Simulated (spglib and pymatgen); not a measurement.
## Y2MgGa2 in P4/mbm

Space group P4/mbm (No. 127); a = b = 7.4141 Å, c = 4.2360 Å, α = β = γ = 90.00°

| atom | site | symmetry | x | y | z |
|---|---|---|---|---|---|
| Y | 4h | m.2m | 0.1741 | 0.3259 | 0.5000 |
| Mg | 2a | 4/m.. | 0.0000 | 0.0000 | 0.0000 |
| Ga | 4g | m.2m | 0.3774 | 0.1226 | 0.0000 |

Problem. Decompose the zone-centre vibrations into irreducible representations and say which are IR or Raman active.

Solution. Point group 4/mmm, 10 atoms in the primitive cell, 30 modes. Γ = 2A1g + 2A2g + 2B1g + 2B2g + 2Eg + A1u + 3A2u + 2B1u + 6Eu. Acoustic: A2u + Eu. IR active: 2A2u + 5Eu. Raman active: 2A1g + 2B1g + 2B2g + 2Eg. Silent: 2A2g + A1u + 2B1u. (Labels as in phonopy's character tables, standard setting.)

Structure: Materials Project mp-1205744, relaxed with DFT. By spglib and pymatgen, symprec 0.01 Å.
